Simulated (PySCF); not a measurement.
Gas-phase reaction: 3 BCl₂OH ⇌ B₃O₃H₃ + 3 Cl₂

Method: PySCF energies plus ideal-gas RRHO corrections (1 bar). † marks an energy on the PBE0/def2-TZVP geometry and frequencies; other levels use their own. MP2 freezes the core. 6-31G* has spherical d functions here. All species are closed-shell singlets. B3LYP is the form with VWN-RPA correlation. BCl₂OH: computed as isolated molecules; such fragments, hydroxides, amides, oligomers or adducts are transient or little studied in the gas. MP2 isn't extrapolated to the basis-set limit.

B3LYP/6-31G* gives ΔH°(298 K) = 629 kJ.

Q: What do LDA/def2-TZVP†, M06-2X/def2-TZVP†, MP2/def2-SVP† give?

A: LDA/def2-TZVP†: 694 kJ; M06-2X/def2-TZVP†: 647 kJ; MP2/def2-SVP†: 823 kJ. For scale, ΔH°(298 K) is 629 kJ at this level, 671 kJ at ωB97M-V/def2-TZVP†, and runs from 240 to 823 kJ over the 20 levels computed († marks an energy on the PBE0/def2-TZVP geometry).
